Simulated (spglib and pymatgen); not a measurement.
La₃AlVS₇: a form to analyse

Space group P6₃ (No. 173); a = b = 10.251 Å, c = 5.985 Å, α = β = 90.00°, γ = 120.00°

| atom | site | symmetry | x | y | z |
|---|---|---|---|---|---|
| La | 6c | 1 | 0.1386 | 0.3731 | 0.2282 |
| Al | 2b | 3.. | 0.6667 | 0.3333 | 0.1502 |
| V | 2a | 3.. | 0.0000 | 0.0000 | 0.0128 |
| S | 2b | 3.. | 0.3333 | 0.6667 | 0.0212 |
| S | 6c | 1 | 0.5183 | 0.1013 | 0.0060 |
| S | 6c | 1 | 0.2248 | 0.1406 | 0.2650 |

Which lines does a powder of this crystal give with neutron radiation (λ = 1.5401 Å)?

Simulated powder pattern, neutron, λ = 1.5401 Å (kinematic, ideal powder, no thermal factors, coherent scattering alone; the 30 strongest lines at most, above 1 %, up to 2θ = 90°):

```json
[
 {"2θ (°)": "17.85", "d (Å)": "4.962", "I/Imax (%)": "25", "hkl": "(1 0 -1 1)"},
 {"2θ (°)": "19.98", "d (Å)": "4.439", "I/Imax (%)": "31", "hkl": "(2 0 -2 0)"},
 {"2θ (°)": "22.82", "d (Å)": "3.893", "I/Imax (%)": "33", "hkl": "(1 1 -2 1)"},
 {"2θ (°)": "24.95", "d (Å)": "3.565", "I/Imax (%)": "100", "hkl": "(2 0 -2 1)"},
 {"2θ (°)": "26.54", "d (Å)": "3.355", "I/Imax (%)": "23", "hkl": "(1 2 -3 0)+(2 1 -3 0)"},
 {"2θ (°)": "29.82", "d (Å)": "2.992", "I/Imax (%)": "29", "hkl": "(0002)"},
 {"2θ (°)": "30.51", "d (Å)": "2.927", "I/Imax (%)": "32", "hkl": "(2 1 -3 1)+(1 2 -3 1)"},
 {"2θ (°)": "31.51", "d (Å)": "2.836", "I/Imax (%)": "24", "hkl": "(1 0 -1 2)"},
 {"2θ (°)": "33.75", "d (Å)": "2.653", "I/Imax (%)": "72", "hkl": "(3 0 -3 1)"},
 {"2θ (°)": "34.97", "d (Å)": "2.563", "I/Imax (%)": "37", "hkl": "(2 2 -4 0)"},
 {"2θ (°)": "36.16", "d (Å)": "2.481", "I/Imax (%)": "48", "hkl": "(2 0 -2 2)"},
 {"2θ (°)": "36.45", "d (Å)": "2.462", "I/Imax (%)": "44", "hkl": "(3 1 -4 0)+(1 3 -4 0)"},
 {"2θ (°)": "39.53", "d (Å)": "2.277", "I/Imax (%)": "76", "hkl": "(3 1 -4 1)+(1 3 -4 1)"},
 {"2θ (°)": "40.34", "d (Å)": "2.233", "I/Imax (%)": "70", "hkl": "(1 2 -3 2)+(2 1 -3 2)"},
 {"2θ (°)": "46.61", "d (Å)": "1.946", "I/Imax (%)": "29", "hkl": "(2 2 -4 2)+(1 0 -1 3)"},
 {"2θ (°)": "47.08", "d (Å)": "1.928", "I/Imax (%)": "25", "hkl": "(3 2 -5 1)+(2 3 -5 1)"},
 {"2θ (°)": "47.78", "d (Å)": "1.901", "I/Imax (%)": "28", "hkl": "(3 1 -4 2)+(1 3 -4 2)"},
 {"2θ (°)": "49.39", "d (Å)": "1.843", "I/Imax (%)": "54", "hkl": "(1 4 -5 1)+(4 1 -5 1)"},
 {"2θ (°)": "50.07", "d (Å)": "1.820", "I/Imax (%)": "37", "hkl": "(2 0 -2 3)"},
 {"2θ (°)": "59.58", "d (Å)": "1.550", "I/Imax (%)": "46", "hkl": "(3 1 -4 3)+(1 3 -4 3)"},
 {"2θ (°)": "63.50", "d (Å)": "1.463", "I/Imax (%)": "26", "hkl": "(2 4 -6 2)+(4 2 -6 2)"},
 {"2θ (°)": "65.79", "d (Å)": "1.418", "I/Imax (%)": "32", "hkl": "(4 3 -7 1)+(2 0 -2 4)"},
 {"2θ (°)": "66.36", "d (Å)": "1.407", "I/Imax (%)": "41", "hkl": "(5 1 -6 2)+(1 5 -6 2)"},
 {"2θ (°)": "67.30", "d (Å)": "1.390", "I/Imax (%)": "29", "hkl": "(1 4 -5 3)+(4 1 -5 3)"},
 {"2θ (°)": "71.35", "d (Å)": "1.320", "I/Imax (%)": "60", "hkl": "(6 1 -7 1)+(1 6 -7 1)"},
 {"2θ (°)": "71.90", "d (Å)": "1.312", "I/Imax (%)": "45", "hkl": "(3 4 -7 2)+(4 3 -7 2)"},
 {"2θ (°)": "73.70", "d (Å)": "1.284", "I/Imax (%)": "42", "hkl": "(2 5 -7 2)+(5 2 -7 2)"},
 {"2θ (°)": "74.06", "d (Å)": "1.279", "I/Imax (%)": "25", "hkl": "(1 3 -4 4)+(3 1 -4 4)"},
 {"2θ (°)": "86.85", "d (Å)": "1.120", "I/Imax (%)": "43", "hkl": "(6 1 -7 3)+(1 6 -7 3)"},
 {"2θ (°)": "87.89", "d (Å)": "1.110", "I/Imax (%)": "26", "hkl": "(3 0 -3 5)+(8 0 -8 0)"}
]
```

Coordinates from mp-867967 of the Materials Project (computed, not measured). By spglib and pymatgen, symprec 0.01 Å.
